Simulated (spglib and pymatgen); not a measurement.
The cell below is in an arbitrary setting: basis, origin, orientation and order of atoms are not standard.

```
CELL_PARAMETERS angstrom
     -9.42455     9.37758     2.15023
      6.15606     0.14725     3.38295
     -5.32275    -3.12739    -9.69068
ATOMIC_POSITIONS crystal
  H  0.09041 0.23112 0.61131
  H  0.01282 0.00061 0.32114
  H  0.45322 0.31511 0.10118
  H  0.04874 0.18945 0.88427
  H  0.77578 0.91649 0.56964
  H  0.28005 0.14194 0.47839
  H  0.56320 0.55099 0.49431
  H  0.90284 0.76473 0.92801
  H  0.69026 0.39923 0.85268
  H  0.37563 0.08460 0.81101
  H  0.41730 0.12627 0.53805
  H  0.18599 0.17378 0.94393
  Lu 0.23302 0.15786 0.71116
  Lu 0.73302 0.65786 0.71116
  Lu 0.73302 0.65786 0.21116
  Lu 0.23302 0.15786 0.21116
  O  0.56924 0.03581 0.73297
  O  0.41861 0.88518 0.41667
  O  0.90343 0.01027 0.05297
  O  0.25294 0.71951 0.56730
  O  0.56261 0.30545 0.36935
  O  0.57321 0.68005 0.22176
  O  0.89680 0.27991 0.68935
  O  0.40442 0.51126 0.72275
  O  0.21310 0.59621 0.85502
  O  0.06162 0.80446 0.69957
  O  0.04743 0.43054 0.00565
  O  0.89283 0.63567 0.20056
```

Determine the space group and list the independent atoms.

Trigonal, point group -3, Pearson symbol hR28; the primitive cell holds 28 atoms. Sites, in one of the equivalent choices of origin:

Space group R-3, hexagonal axes (No. 148); a = 11.490 Å, b = 11.490 Å, c = 6.943 Å, α = 90.00°, β = 90.00°, γ = 120.00°

```
atom  site  symmetry       x       y       z
----  ----  --------  ------  ------  ------
Lu      9d        -1  0.5000  0.5000  0.5000
Lu      3b       -3.  0.0000  0.0000  0.5000
H      18f         1  0.1188  0.1959  0.2386
H      18f         1  0.0921  0.3575  0.1876
O      18f         1  0.1607  0.1556  0.3194
O      18f         1  0.0538  0.2764  0.1060
```

The structure is the DFT-relaxed one (GGA, GGA+U or r2SCAN) of Materials Project entry mp-625468. Worked out with spglib and pymatgen to 0.01 Å.
